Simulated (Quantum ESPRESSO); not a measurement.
## Several settings converged on FePt (P4mm, 2 atoms in the cell)

```
FePt
1.0
    2.73360     0.00000     0.00000
    0.00000     2.73360     0.00000
    0.00000     0.00000     3.72855
Fe Pt
1 1
Direct
  0.00000   0.00000   0.01341
  0.50000   0.50000   0.50000
```
Moments meant for the start (each program seeds them in its own way; μB, in the order of the atoms Fe Pt): 3.0 0.0.

Base method: PBE, PSlibrary ultrasoft (PBE) pseudopotentials (plane waves; Quantum ESPRESSO).

Base settings: ecutwfc = 55 Ry; ecutrho = 550 Ry; occupations = smearing; smearing = gaussian; degauss = 0.0073499 Ry; nspin = 2; potentials = {Fe: Fe.pbe-n-rrkjus_psl.1.0.0.UPF, Pt: Pt.pbe-n-rrkjus_psl.1.0.0.UPF}; K_POINTS = automatic 6 6 4 0 0 0; conv_thr = 1e-11 Ry; mixing_beta = 0.3.

The count of work is k-points × plane waves × bands × iterations; it is no time. Core times come from one kind of shared machine, to one figure; runs under 30 s give none.

**The k-point mesh at a smearing width of 0.02 eV**

In this ladder: degauss = 0.00147 Ry.

```csv
K_POINTS,free energy less the last step's (meV/atom),pressure (GPa),largest difference of a force vector from the last step's (eV/Å),net moment (μB/atom),count of work / last,core time / last (rough)
automatic 4 4 3 0 0 0,-21.52,2.50,0.048,1.665,0.032,0.1
automatic 6 6 5 0 0 0,-4.95,1.45,0.001,1.610,0.064,0.1
automatic 9 9 7 0 0 0,0.65,2.74,0.006,1.650,0.14,0.2
automatic 13 13 10 0 0 0,-0.97,2.35,0.002,1.645,0.36,0.4
automatic 19 19 14 0 0 0,0.00,2.61,0.000,1.660,1.0,1
```

Coarsest K_POINTS that holds the net moment within 0.02 μB/atom: not settled: the last two steps still differ by 0.015 μB/atom, over half the tolerance, so the ladder does not show it.

Coarsest K_POINTS that holds the free energy within 2 meV/atom of the last step, with all finer ones: automatic 9 9 7 0 0 0, at 0.14 of the last step's count of work and about 0.2 of the last step's time; the step before is off by 4.9 meV/atom.

Coarsest K_POINTS that holds the pressure within 1 GPa of the last step, with all finer ones: automatic 9 9 7 0 0 0, at 0.14 of the last step's count of work and about 0.2 of the last step's time; the step before is off by 1.2 GPa.

**The mesh under tetrahedron occupations**

In this ladder: occupations = tetrahedra_opt; smearing = default; degauss = default.

| K_POINTS | free energy less the last step's (meV/atom) | pressure (GPa) | largest difference of a force vector from the last step's (eV/Å) | net moment (μB/atom) | count of work / last | core time / last (rough) |
|---|---|---|---|---|---|---|
| automatic 5 5 4 0 0 0 | 73.80 | 4.51 | 0.062 | 1.695 | 0.070 | 0.1 |
| automatic 8 8 6 0 0 0 | 16.69 | 2.67 | 0.026 | 1.650 | 0.16 | 0.2 |
| automatic 12 12 9 0 0 0 | 3.83 | 2.70 | 0.003 | 1.655 | 0.36 | 0.4 |
| automatic 18 18 13 0 0 0 | 0.00 | 2.64 | 0.000 | 1.660 | 1.0 | 1 |

Coarsest K_POINTS that holds the free energy within 5 meV/atom: not settled: the last two steps still differ by 3.8 meV/atom, over half the tolerance, so the ladder does not show it.

Coarsest K_POINTS that holds the pressure within 0.2 GPa of the last step, with all finer ones: automatic 8 8 6 0 0 0, at 0.16 of the last step's count of work and about 0.2 of the last step's time; the step before is off by 1.9 GPa.

State of the net moment at the end of the ladder: still drifting one way, by 0.010 μB/atom over the last two steps, so the last step is no safe reference.

On the base run: the starting cell has typed, rounded lattice constants, without a prior relaxation at this level. Its lattice was rescaled by up to half a per cent. One atom was moved a little off its site on purpose. The magnetic order is the one reached from the typed start; others were not searched systematically. Without a gap this mesh is coarse (it stands for a supercell whose shortest vector is 15 Å).
